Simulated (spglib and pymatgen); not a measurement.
Space group Cmcm (No. 63); a = 4.5188 Å, b = 17.1211 Å, c = 11.8423 Å, α = 90.00°, β = 90.00°, γ = 90.00°

```tsv
atom	site	symmetry	x	y	z
Cs	4c	m2m	0.0000	0.2505	0.2500
Ho	4b	2/m..	0.0000	0.5000	0.0000
Cd	4c	m2m	0.0000	0.0381	0.7500
Te	8f	m..	0.0000	0.1207	0.5461
Te	4c	m2m	0.0000	0.5645	0.2500
```

Problem. What layers does a cut along (110) meet, and what is the surface unit cell?

Solution. Surface mesh 8.854 Å × 11.842 Å, angle 90.0°, area 104.85 Å². The stacking repeats (up to a lateral shift) every 4.369 Å. Layers (atoms within 0.1 Å grouped), per mesh:

```
layer  height (Å)  atoms  gap to next (Å)
-----  ----------  -----  ---------------
1            0.00     Cs             0.57
2            0.57    Te2             0.36
3            0.93     Cd             0.33
4            1.26     Cd             0.36
5            1.62    Te2             0.57
6            2.19     Cs             0.81
7            3.00     Te             0.28
8            3.28    Ho2             0.28
9            3.56     Te             0.81
```

Coordinates from mp-12490 of the Materials Project (computed, not measured). (spglib and pymatgen; tolerance 0.01 Å.)
